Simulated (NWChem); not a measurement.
Molecule: CH₃BF₂O; SMILES COB(F)F

Results from NWChem. Pople sets run with spherical d functions. Level Hartree-Fock/6-31G*: optimisations from one semi-empirical or force-field start; each run changes one setting, and all end within 0.3 mHa of each other. One conformer.

```tsv
setting	optimisation steps
redundant internal coordinates, default thresholds	4
no line search	4
loose thresholds	2
symmetry off	4
```
